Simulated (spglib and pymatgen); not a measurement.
```cif
data_Ca2Fe8Sb24
_chemical_formula_sum 'Ca2 Fe8 Sb24'
_space_group_name_H-M_alt 'Im-3'
_space_group_IT_number 204
_space_group_name_Hall '-I 2 2 3'
_cell_length_a 9.15901
_cell_length_b 9.15901
_cell_length_c 9.15901
_cell_angle_alpha 90.000
_cell_angle_beta 90.000
_cell_angle_gamma 90.000
loop_
_atom_site_label
_atom_site_type_symbol
_atom_site_symmetry_multiplicity
_atom_site_Wyckoff_symbol
_atom_site_fract_x
_atom_site_fract_y
_atom_site_fract_z
_atom_site_occupancy
Ca1 Ca 2 a 0.00000 0.00000 0.00000 1
Fe1 Fe 8 c 0.25000 0.25000 0.25000 1
Sb1 Sb 24 g 0.00000 0.16056 0.33488 1
```

Question: What layers does a cut along (211) meet, and what is the surface unit cell?

Answer: Surface mesh 7.932 Å × 12.953 Å, angle 90.0°, area 102.74 Å². The stacking repeats (up to a lateral shift) every 3.739 Å. Layers (atoms within 0.1 Å grouped), per mesh:

```tsv
layer	height (Å)	atoms	gap to next (Å)
1	0.01	Sb2	0.64
2	0.65	Sb2 Fe2 Ca	0.64
3	1.29	Sb2	0.64
4	1.94	Sb	0.58
5	2.52	Sb4 Fe2	0.58
6	3.10	Sb	0.64
```

Structure: Materials Project mp-13464, relaxed with DFT. By spglib and pymatgen, symprec 0.01 Å.
